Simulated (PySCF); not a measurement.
Gas-phase reaction: InCl3.NH3 + 3 InCl2 → NH2 + InH + 3 InCl3

Method: PySCF energies plus ideal-gas RRHO corrections (1 bar). † marks an energy on the PBE0/def2-TZVP geometry and frequencies. Open shells (unrestricted): InCl2 (multiplicity 2), NH2 (multiplicity 2); the rest are closed-shell singlets. B3LYP is the form with VWN-RPA correlation. In: scalar-relativistic def2 core potential, no spin-orbit coupling. Adducts (InCl3.NH3) have no counterpoise correction, and HF, PBE, BLYP, B3LYP and PBE0 lack dispersion. InCl3.NH3, InCl2, InH: computed as isolated molecules; such fragments, hydroxides, amides, oligomers or adducts are transient or little studied in the gas. The harmonic model lacks anharmonicity and excited electronic states, which grow with temperature; levels with a mode under 35 cm⁻¹ are left out. Soft modes under 120 cm⁻¹ make the harmonic entropy rough for InCl3.NH3, InCl2, InCl3.

ΔH° and ΔS° at 298 K: B3LYP/def2-TZVP† 223 kJ, 75 J/K; BLYP/def2-TZVP† 229 kJ, 75 J/K; M06-2X/def2-TZVP† 264 kJ, 75 J/K.

Q: With the heat capacities included, give log10 K (1 bar) at 500, 600, 800, 1400, 1800 K from B3LYP/def2-TZVP†, BLYP/def2-TZVP†, M06-2X/def2-TZVP†.

A: 
```tsv
T (K)	B3LYP/def2-TZVP†	BLYP/def2-TZVP†	M06-2X/def2-TZVP†
500	-19.4	-20.0	-23.7
600	-15.4	-16.0	-19.0
800	-10.6	-11.0	-13.2
1400	-4.3	-4.5	-5.8
1800	-2.4	-2.6	-3.6
```
